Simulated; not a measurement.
Refining one setting for V₂O₅ (P1, 14 atoms in the cell)

```yaml
crystal:
  lattice:
    - [6.02560, -2.36214, 0.00000]
    - [6.02560, 2.36214, 0.00000]
    - [-1.27213, 0.00000, 5.24025]
  atoms:
    - { symbol: V, position: [0.62278, 0.10005, 0.76523] }
    - { symbol: V, position: [0.38037, 0.90418, 0.25077] }
    - { symbol: V, position: [0.91016, 0.38919, 0.75012] }
    - { symbol: V, position: [0.09350, 0.61713, 0.24251] }
    - { symbol: O, position: [0.32586, 0.44955, 0.52007] }
    - { symbol: O, position: [0.67225, 0.54412, 0.48625] }
    - { symbol: O, position: [0.55369, 0.66650, 0.97550] }
    - { symbol: O, position: [0.44808, 0.33076, 0.01922] }
    - { symbol: O, position: [0.12604, 0.27562, 0.12945] }
    - { symbol: O, position: [0.86714, 0.72448, 0.86657] }
    - { symbol: O, position: [0.71477, 0.86748, 0.35934] }
    - { symbol: O, position: [0.28488, 0.11504, 0.62010] }
    - { symbol: O, position: [0.89251, 0.11715, 0.75670] }
    - { symbol: O, position: [0.10797, 0.89875, 0.25816] }
```

Method: PBE0, default PAW files made with PBE (plane waves).

The starting cell comes from a database of computed structures (which also holds hypothetical and non-ambient phases and stackings), without a prior relaxation at this level. Its atoms were displaced at random from the sites of space group no. 15. In the base run, with a pressure of about -18 GPa the cell is away from its equilibrium volume at this level. In the base run, forces exceed 1 eV/Å. The program's pressure includes its estimate of the finite-basis (Pulay) stress. Another mesh or the band path of this cell gives a smaller gap, so this value is not converged in the mesh.

Held fixed: basis.ecutwfc = 420 eV; hamiltonian.xc = pbe0; hamiltonian.pseudopotentials = {kind: paw} (the program's default PAW files); scf.occupations.method = fixed.

ΔF is the free energy per atom less that of the last row (3 3 3).

The series runs over kpoints.mp_grid.grid = 1 1 1; 2 2 1; 2 2 2; 3 3 2; 3 3 3.

Question: From which setting on does the gap on the mesh stay within 0.02 eV of the last one?

Answer: Only the last setting itself: the one before it still differs by 0.074 eV, so the series does not show convergence to this tolerance.

Question: From which setting on does the largest force stay within 0.01 eV/Å of the last one?

Answer: Only the last setting itself: the one before it still differs by 0.027 eV/Å, so the series does not show convergence to this tolerance.

| kpoints.mp_grid.grid | ΔF (meV/atom) | pressure (GPa) | largest force (eV/Å) | gap on the mesh (eV) | k-points | iterations | rough core time (s) |
|---|---|---|---|---|---|---|---|
| 1 1 1 | 5.2 | -18.58 | 6.066 | 3.874 | 1 | 31 | 10 |
| 2 2 1 | 44.1 | -17.25 | 4.645 | 3.124 | 4 | 34 | 80 |
| 2 2 2 | 0.74 | -18.45 | 4.318 | 3.105 | 8 | 33 | 100 |
| 3 3 2 | 0.78 | -18.45 | 4.342 | 3.165 | 10 | 33 | 300 |
| 3 3 3 | 0.00 | -18.48 | 4.314 | 3.091 | 14 | 33 | 400 |

Gaps are taken between levels on the mesh.

Keys are those of the program.
